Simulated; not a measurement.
Job for the program: R-CCSD(T)/cc-pVTZ on CH4BBrO (SMILES CB(O)Br). The run froze 17 orbitals, filled d shells among them.

Input for the program:
```yaml
crystal:
  periodic: [false, false, false]
  atoms:
    - {symbol: C, position_ang: [-1.04811614, 0.09995051, -0.02177454]}
    - {symbol: B, position_ang: [0.50563965, 0.02462524, 0.00845124]}
    - {symbol: O, position_ang: [1.16415815, -1.14848128, 0.06006777]}
    - {symbol: Br, position_ang: [1.56644719, 1.68326945, -0.02969802]}
    - {symbol: H, position_ang: [-1.39001009, 0.61690851, -0.92209708]}
    - {symbol: H, position_ang: [-1.50160532, -0.89140815, 0.00805016]}
    - {symbol: H, position_ang: [-1.42154344, 0.68431952, 0.82298791]}
    - {symbol: H, position_ang: [2.12503000, -1.06918381, 0.07401257]}
basis:
  gaussian:
    orbitals: cc-pVTZ
magnetization: {spin_polarized: false}
correlation: {method: ccsd_t, electrons: outside_noble_gas}
scf: {lower_state_search: off}
```

The log:

```
WARN dft: RAYON_NUM_THREADS=1 ignored (pool sized by the plan → 1); use --threads N
Functional definition: HF
these checks for a lower state are left out or cut short: stability, starts, cluster_reference, orbital_swaps, neighbouring_geometries, increment
integrals: 0.69 GiB planned
1125 factors; integrals over basis functions are off by at most 1.1e-3 eV
mean field: 0.61 GiB planned
mean field evaluation 1: about -73804.1864 eV, gradient 3.8e1 eV
mean field evaluation 2: about -73804.3171 eV, gradient 3.8e1 eV
mean field evaluation 4: about -73807.3326 eV, gradient 3.6e0 eV
mean field evaluation 8: about -73807.3809 eV, gradient 2.1e-1 eV
mean field -73807.38117899 eV, -2712.3712298880 hartree, gradient 7.5e-6 eV, S^2 0.000000; 0 other end points of the search recorded, 0 dependent functions left out
17 core orbitals not correlated
reference -73807.38117899 eV, -2712.3712298880 hartree; 12, 12 occupied and 160, 160 virtual orbitals, 1125 factors
second order -18.41827531 eV of doubles, -0.00000000 eV of singles
coupled cluster: 1.83 GiB planned
cycle   1  -18.83675573 eV  change   -4.2e-1 eV  update   8.8e-2
cycle   2  -19.23667825 eV  change   -4.0e-1 eV  update   2.4e-2
cycle   3  -19.32488124 eV  change   -8.8e-2 eV  update   1.3e-2
cycle   4  -19.31535639 eV  change    9.5e-3 eV  update   3.4e-3
cycle   5  -19.31466071 eV  change    7.0e-4 eV  update   1.5e-3
cycle   6  -19.31498590 eV  change   -3.3e-4 eV  update   4.3e-4
cycle   7  -19.31475890 eV  change    2.3e-4 eV  update   1.4e-4
cycle   8  -19.31477706 eV  change   -1.8e-5 eV  update   3.9e-5
cycle   9  -19.31478989 eV  change   -1.3e-5 eV  update   1.2e-5
perturbative correction -0.75589417 eV, -0.0277785982 hartree
Total energy: -73827.45186304 eV, -2713.1088139225 hartree
Checks for a lower state left out: stability, starts, cluster_reference, orbital_swaps, neighbouring_geometries, increment
```

The calculation finished and met its thresholds.

Cost: about 40 core-seconds (a rough figure).
